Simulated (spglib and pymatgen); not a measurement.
Space group Cmcm (No. 63); a = 10.8243 Å, b = 8.6237 Å, c = 10.5642 Å, α = 90.00°, β = 90.00°, γ = 90.00°

| atom | site | symmetry | x | y | z |
|---|---|---|---|---|---|
| La | 4c | m2m | 0.0000 | 0.6363 | 0.2500 |
| La | 8e | 2.. | 0.2018 | 0.0000 | 0.0000 |
| Tl | 4c | m2m | 0.0000 | 0.0052 | 0.2500 |
| Tl | 8f | m.. | 0.0000 | 0.3052 | 0.0551 |
| Tl | 8g | ..m | 0.2218 | 0.2841 | 0.2500 |

### Question
Do the factor-group analysis of the Γ-point phonons.

### Answer
Point group mmm, 16 atoms in the primitive cell, 48 modes. Γ = 7Ag + 7B1g + 4B2g + 6B3g + 3Au + 7B1u + 8B2u + 6B3u. Acoustic: B1u + B2u + B3u. IR active: 6B1u + 7B2u + 5B3u. Raman active: 7Ag + 7B1g + 4B2g + 6B3g. Silent: 3Au. (Labels as in phonopy's character tables, standard setting.)

Coordinates from mp-1106000 of the Materials Project (computed, not measured). Analysis: spglib and pymatgen, 0.01 Å.
